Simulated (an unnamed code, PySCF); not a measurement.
Ways to break one bond of CCCS:

A. CCCS -> [CH2]CC + [SH] (HS)
B. CCCS -> [CH2]C + [CH2]S

Quantity: bond dissociation energy (enthalpy at 298 K, with B3LYP-D3(BJ) rigid-rotor harmonic-oscillator terms from PySCF), kcal/mol. Geometries: B3LYP-D3(BJ)/def2-TZVP minima from the unnamed code, one conformer each, not searched for the lowest. Correlated levels leave the core frozen unless marked. Open shells are spin-unrestricted. Spin-orbit coupling is left out. Non-relativistic. CBS marks a two-point X^-3 extrapolation of the correlation energy; Hartree-Fock from the larger set. The bracket is a focal-point correction in the basis named.

```tsv
	PBE0/def2-SVP (unnamed code)	RI-MP2/cc-pV(Q+d)Z (unnamed code)	SCS-MP2/6-31G (unnamed code)	RI-MP2/CBS(cc-pV(T+d)Z,cc-pV(Q+d)Z)+[CCSD(T)-MP2]/cc-pV(T+d)Z (unnamed code)
A	72.7	80.2	56.2	76.2
B	81.3	88.7	82.9	83.9
```
